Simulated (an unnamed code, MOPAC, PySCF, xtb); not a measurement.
Dissociation curve of SMILES O=CO. The O1–H5 bond (O1 also carries C; H5 carries nothing else) is varied alone, starting from the PBE0/def2-TZVP optimised geometry.

Methods: GFN1-xTB (xtb); UKS-B3LYP/6-31G* = PySCF with unrestricted B3LYP/6-31G*, spherical d; PM6, restricted, heats of formation (MOPAC); MRCISD+Q = FIC MRCISD+Q on CASSCF(2,2)/cc-pVTZ, frozen core run with the unnamed code.

Energies relative to the lowest point of each curve near equilibrium, in mEh; the last columns give the difference from MRCISD+Q:

```csv
R / Å,GFN1-xTB,UKS-B3LYP/6-31G*,PM6,MRCISD+Q,GFN1-xTB − MRCISD+Q,UKS-B3LYP/6-31G* − MRCISD+Q,PM6 − MRCISD+Q
0.78,50.4,55.7,24.8,51.1,-0.7,4.6,-26.3
0.83,23.8,27.0,15.1,23.9,-0.1,3.1,-8.8
0.87,11.0,12.9,9.2,10.7,0.3,2.2,-1.5
0.91,3.7,4.6,4.8,3.3,0.4,1.3,1.5
0.93,1.6,2.1,3.1,1.3,0.3,0.8,1.8
0.97,0.0,0.0,0.8,0.0,0.0,0.0,0.8
1.00,0.6,0.4,0.0,1.0,-0.4,-0.6,-1.0
1.04,3.1,2.9,0.1,4.3,-1.2,-1.4,-4.2
1.05,4.0,3.8,0.4,5.4,-1.4,-1.6,-5.0
1.11,11.2,11.2,3.5,14.1,-2.8,-2.8,-10.5
1.21,27.8,28.3,14.5,33.0,-5.2,-4.7,-18.6
1.33,51.4,52.0,34.7,58.8,-7.4,-6.7,-24.0
1.44,73.8,74.0,57.5,82.2,-8.3,-8.1,-24.6
1.58,101.2,100.5,88.9,109.4,-8.1,-8.8,-20.4
1.75,130.8,128.8,126.1,136.7,-5.9,-7.9,-10.5
1.95,159.1,150.9,164.5,159.7,-0.6,-8.8,4.8
2.17,182.9,164.6,198.3,175.0,7.9,-10.4,23.3
2.36,198.4,171.4,221.0,182.1,16.3,-10.8,38.9
2.62,214.0,176.5,244.4,186.9,27.0,-10.4,57.4
2.95,226.9,179.5,265.0,189.2,37.7,-9.7,75.8
3.40,—,181.1,283.5,190.2,—,-9.1,93.4
```

GFN1-xTB is furthest from MRCISD+Q at 2.95 (37.7 mEh, above); its mean absolute difference over the points is 6.6 mEh.

UKS-B3LYP/6-31G* is furthest from MRCISD+Q at 2.36 (-10.8 mEh, below); its mean absolute difference over the points is 5.4 mEh.

PM6 is furthest from MRCISD+Q at 3.40 (93.4 mEh, above); its mean absolute difference over the points is 21.6 mEh.

Dashes: no converged value, or the column stops at the first point that the program doubted or that broke a chosen test of continuity, which isn't proof of a fault.

The unrestricted determinant behind UKS-B3LYP/6-31G* is spin-contaminated at 1.75 to 3.40 Å (<S²> up to 1.0, against 0.00 for a pure singlet). The restricted form behind PM6 keeps the bonding electrons paired and can't separate into open-shell fragments.
